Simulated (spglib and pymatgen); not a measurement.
```cif
data_In2S6Zn3
_chemical_formula_sum 'Zn3 In2 S6'
_space_group_name_H-M_alt 'P3m1'
_space_group_IT_number 156
_space_group_name_Hall 'P 3 -2"'
_cell_length_a 3.90620
_cell_length_b 3.90620
_cell_length_c 18.78409
_cell_angle_alpha 90.000
_cell_angle_beta 90.000
_cell_angle_gamma 120.000
loop_
_atom_site_label
_atom_site_type_symbol
_atom_site_symmetry_multiplicity
_atom_site_Wyckoff_symbol
_atom_site_fract_x
_atom_site_fract_y
_atom_site_fract_z
_atom_site_occupancy
Zn1 Zn 1 b 0.33333 0.66667 0.79770 1
Zn2 Zn 1 c 0.66667 0.33333 0.62630 1
Zn3 Zn 1 b 0.33333 0.66667 0.22440 1
In1 In 1 a 0.00000 0.00000 0.42160 1
In2 In 1 c 0.66667 0.33333 0.04800 1
S1 S 1 c 0.66667 0.33333 0.83500 1
S2 S 1 b 0.33333 0.66667 0.66080 1
S3 S 1 c 0.66667 0.33333 0.18140 1
S4 S 1 b 0.33333 0.66667 0.34400 1
S5 S 1 b 0.33333 0.66667 0.99310 1
S6 S 1 c 0.66667 0.33333 0.49210 1
```

Problem. Do the factor-group analysis of the Γ-point phonons.

Solution. Point group 3m, 11 atoms in the primitive cell, 33 modes. Γ = 11A1 + 11E. Acoustic: A1 + E. IR active: 10A1 + 10E. Raman active: 10A1 + 10E. Silent: none. (Labels as in phonopy's character tables, standard setting.)

Structure: Materials Project mp-637614, relaxed with DFT. (spglib and pymatgen; tolerance 0.01 Å.)
